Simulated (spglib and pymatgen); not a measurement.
```cif
data_Mo8O48Tm16
_chemical_formula_sum 'Tm16 Mo8 O48'
_space_group_name_H-M_alt 'C2/c'
_space_group_IT_number 15
_space_group_name_Hall '-C 2yc'
_cell_length_a 16.17963
_cell_length_b 10.85934
_cell_length_c 5.26424
_cell_angle_alpha 90.000
_cell_angle_beta 108.515
_cell_angle_gamma 90.000
loop_
_atom_site_label
_atom_site_type_symbol
_atom_site_symmetry_multiplicity
_atom_site_Wyckoff_symbol
_atom_site_fract_x
_atom_site_fract_y
_atom_site_fract_z
_atom_site_occupancy
Tm1 Tm 8 f 0.33350 0.11630 0.12300 1
Tm2 Tm 4 e 0.00000 0.13750 0.75000 1
Tm3 Tm 4 e 0.00000 0.39400 0.25000 1
Mo1 Mo 8 f 0.15510 0.13960 0.43730 1
O1 O 8 f 0.09120 0.48030 0.07900 1
O2 O 8 f 0.07110 0.73390 0.08140 1
O3 O 8 f 0.10560 0.22000 0.12600 1
O4 O 8 f 0.23770 0.05070 0.36160 1
O5 O 8 f 0.07950 0.03010 0.48640 1
O6 O 8 f 0.27140 0.29560 0.25540 1
```

Problem. Which lines does a powder of this crystal give with Ag Kα radiation (λ = 0.560885 Å)?

Solution. Simulated powder pattern, Ag Kα, λ = 0.560885 Å (kinematic, ideal powder, no thermal factors, no anomalous dispersion; the 30 strongest lines at most, above 1 %, up to 2θ = 30°):

| 2θ (°) | d (Å) | I/Imax (%) | hkl |
|---|---|---|---|
| 3.63 | 8.864 | 6.8 | (110) |
| 4.19 | 7.671 | 4.3 | (200) |
| 10.56 | 3.048 | 100 | (221) |
| 10.62 | 3.031 | 96 | (-4 2 1) |
| 11.60 | 2.776 | 5.3 | (-3 3 1) |
| 11.86 | 2.715 | 25 | (040) |
| 12.23 | 2.632 | 22 | (-2 0 2) |
| 12.59 | 2.557 | 21 | (600) |
| 16.48 | 1.957 | 4.0 | (-7 1 2) |
| 17.07 | 1.890 | 30 | (-2 4 2) |
| 17.33 | 1.861 | 32 | (640) |
| 17.52 | 1.842 | 17 | (402) |
| 17.66 | 1.827 | 14 | (-8 0 2) |
| 19.88 | 1.624 | 15 | (261) |
| 19.92 | 1.622 | 14 | (-4 6 1) |
| 20.31 | 1.591 | 15 | (023) |
| 20.40 | 1.584 | 12 | (-6 2 3)+(113) |
| 20.75 | 1.557 | 15 | (821) |
| 20.84 | 1.551 | 14 | (-10 2 1) |
| 21.21 | 1.524 | 11 | (442) |
| 21.33 | 1.515 | 9.3 | (-8 4 2) |
| 25.34 | 1.279 | 4.8 | (12 0 0) |
| 26.47 | 1.225 | 4.2 | (063) |
| 26.54 | 1.222 | 5.1 | (-6 6 3) |
| 26.82 | 1.209 | 6.2 | (861)+(10 4 1) |
| 26.89 | 1.206 | 9.1 | (-10 6 1)+(-2 8 2) |
| 27.05 | 1.199 | 4.7 | (680) |
| 27.09 | 1.198 | 5.9 | (623) |
| 27.30 | 1.188 | 4.4 | (-12 2 3) |
| 28.06 | 1.157 | 4.7 | (12 4 0) |

Structure: Materials Project mp-31123, relaxed with DFT. By spglib and pymatgen, symprec 0.01 Å.
